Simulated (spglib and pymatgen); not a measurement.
## Rb: one structure

The cell below is in an arbitrary setting: basis, origin, orientation and order of atoms are not standard.

```
Rb
1.0
   -8.31488     4.61978     2.58037
   -9.00135    -0.23155     4.06063
   -4.56327     7.45139     4.60652
Rb
2
Direct
  0.91645   0.00532   0.63214
  0.41645   0.82590   0.81156
```

Problem. Find the space group, the conventional cell and the occupied Wyckoff positions.

Solution. Orthorhombic, point group mmm, Pearson symbol oS4; the primitive cell holds 2 atoms. Sites, in one of the equivalent choices of origin:

Space group Cmcm (No. 63); a = 5.076 Å, b = 8.889 Å, c = 8.448 Å, α = 90.00°, β = 90.00°, γ = 90.00°

```
atom  site  symmetry       x       y       z
----  ----  --------  ------  ------  ------
Rb      4c       m2m  0.0000  0.1603  0.7500
```

Structure: Materials Project mp-975204, relaxed with DFT. Analysis: spglib and pymatgen, 0.01 Å.
